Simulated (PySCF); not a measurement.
Gas-phase reaction: SiH₃I + SiI₂ ⇌ SiHI₃ + SiH₂

Computed with PySCF and rigid-rotor harmonic-oscillator thermochemistry at 1 bar. The comparison is the NASA 1993 polynomial table, which mixes measured and estimated data. † marks an energy on the PBE0/def2-TZVP geometry and frequencies. All species are closed-shell singlets. B3LYP is the form with VWN-RPA correlation. I: scalar-relativistic def2 core potential, no spin-orbit coupling. For this reaction the table lies outside the span of B3LYP, CCSD(T), M06-2X, MP2, PBE0, r2SCAN, ωB97M-V, ωB97X-V in their largest bases here; which side is off was not settled. The harmonic model lacks anharmonicity and excited electronic states, which grow with temperature; levels with a mode under 35 cm⁻¹ are left out. Soft modes under 120 cm⁻¹ make the harmonic entropy rough for SiI₂, SiHI₃. The table's entry may be an old estimate for SiH₃I, SiI₂, SiHI₃, SiH₂ (not checked at source).

ΔH° and ΔS° at 298 K: table 80 kJ, -9 J/K; B3LYP/def2-TZVP† 117 kJ, -9 J/K; BLYP/def2-TZVP† 125 kJ, -9 J/K; HF/def2-TZVP† 97 kJ, -9 J/K; M06-2X/def2-TZVP† 109 kJ, -9 J/K.

Task: With the heat capacities included, give log10 K at 600, 1000, 1400, 1800, 2000 K for each.

Result: 
```tsv
T (K)	table	B3LYP/def2-TZVP†	BLYP/def2-TZVP†	HF/def2-TZVP†	M06-2X/def2-TZVP†
600	-7.4	-10.6	-11.3	-8.8	-9.9
1000	-4.4	-6.4	-6.8	-5.4	-6.0
1400	-3.1	-4.6	-4.9	-3.9	-4.3
1800	-2.3	-3.6	-3.9	-3.0	-3.4
2000	-2.0	-3.3	-3.5	-2.7	-3.0
```
Ten kJ in ΔG° is worth 0.87 decades in K at 600 K and 0.26 at 2000 K. Holding ΔH° and ΔS° at their 298 K values would give -2.6 (table), -3.5 (B3LYP/def2-TZVP†), -3.7 (BLYP/def2-TZVP†) at 2000 K.
